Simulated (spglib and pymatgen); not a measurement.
Total pair distribution g(r) of the ideal crystal, all pairs weighted alike, broadened by a Gaussian of σ = 0.08 Å:

```
r (Å) | g(r)
      2.0 |  0.00
      2.1 |  0.01
      2.2 | ## 0.32
      2.3 | ################## 2.38
      2.4 | ############################# 3.86
      2.5 | ############ 1.57
      2.6 | ## 0.21
      2.7 |  0.02
      2.8 | ## 0.24
      2.9 | ######## 1.06
      3.0 | ######### 1.27
      3.1 | ################### 2.62
      3.2 | ############################## 4.04
      3.3 | ########### 1.46
      3.4 | # 0.20
      3.5 | ### 0.37
      3.6 | #### 0.49
      3.7 | ##### 0.73
      3.8 | #### 0.57
      3.9 | # 0.11
      4.0 | ## 0.25
      4.1 | ############# 1.73
      4.2 | ################### 2.59
      4.3 | ###### 0.83
      4.4 |  0.06
      4.5 |  0.00
      4.6 | # 0.10
      4.7 | ######## 1.05
      4.8 | ################## 2.43
      4.9 | ########## 1.29
      5.0 | # 0.18
      5.1 | ### 0.35
      5.2 | ########## 1.37
      5.3 | ######### 1.22
      5.4 | ##### 0.70
      5.5 | ######### 1.20
      5.6 | ############# 1.81
      5.7 | ######## 1.13
      5.8 | ####### 0.99
      5.9 | ############### 2.00
      6.0 | ######## 1.10
```

### Question
Pick the candidate that matches the pair distribution.
(A) Dy(SiAg)2, I4/mmm (No. 139), a = b = 4.1295 Å, c = 10.7158 Å, α = β = γ = 90.00°
(B) NdSi3Os, I4mm (No. 107), a = b = 4.2427 Å, c = 9.9401 Å, α = β = γ = 90.00°
(C) Si4P4Os, P1 (No. 1), a = 4.9596 Å, b = 5.6323 Å, c = 6.1856 Å, α = 85.64°, β = 68.35°, γ = 70.86°
(D) Dy(SiOs)2, I4/mmm (No. 139), a = b = 4.1697 Å, c = 9.5792 Å, α = β = γ = 90.00°

### Answer
D, Dy(SiOs)2, I4/mmm (No. 139), a = b = 4.1697 Å, c = 9.5792 Å, α = β = γ = 90.00°

Other candidates: NdSi3Os, DFT-relaxed, Materials Project mp-1068775; Si4P4Os, DFT-relaxed, Materials Project mp-1206699; Dy(SiAg)2, DFT-relaxed, Materials Project mp-1206850.

Structure: Materials Project mp-12088, relaxed with DFT. By spglib and pymatgen, symprec 0.01 Å.
